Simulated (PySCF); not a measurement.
Excitations are Tamm–Dancoff values on a coarser integration grid. The basis has no diffuse functions, so Rydberg states are missing or too high.

Z-matrix (Å, degrees):
```
C
C 1 1.3222
H 1 1.0816 2 123.37
H 2 1.0816 1 123.37 3 -180.00
Cl 2 1.7139 4 114.94 1 -180.00
Cl 1 1.7139 3 114.94 2 180.00
```
Charge 0, spin multiplicity 1.

Question: Estimate the S1–T1 gap (TDA), dipole moment and HOMO that PBE-D3(BJ)/def2-TZVP // PBE0-D4/def2-TZVP (PySCF) returns for this input.

Answer: 
S1–T1 gap (TDA): 1.84 eV
dipole moment: 0.00 D
HOMO: -6.16 eV
